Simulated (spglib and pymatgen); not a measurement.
Space group I4/mcm (No. 140); a = b = 8.598 Å, c = 6.876 Å, α = β = γ = 90.00°

```tsv
atom	site	symmetry	x	y	z
Tl	4a	422	0.0000	0.0000	0.2500
Ga	4b	-42m	0.0000	0.5000	0.2500
Te	8h	m.2m	0.1664	0.3336	0.0000
```

### Question
Describe the stacking of atomic layers parallel to (001) and the surface mesh of an ideal cut.

### Answer
Surface mesh 8.598 Å × 8.598 Å, angle 90.0°, area 73.92 Å². The stacking repeats (up to a lateral shift) every 3.438 Å. Layers (atoms within 0.1 Å grouped), per mesh:

```tsv
layer	height (Å)	atoms	gap to next (Å)
1	0.00	Ga2 Tl2	1.72
2	1.72	Te4	1.72
```

Coordinates from mp-3785 of the Materials Project (computed, not measured). Analysis: spglib and pymatgen, 0.01 Å.
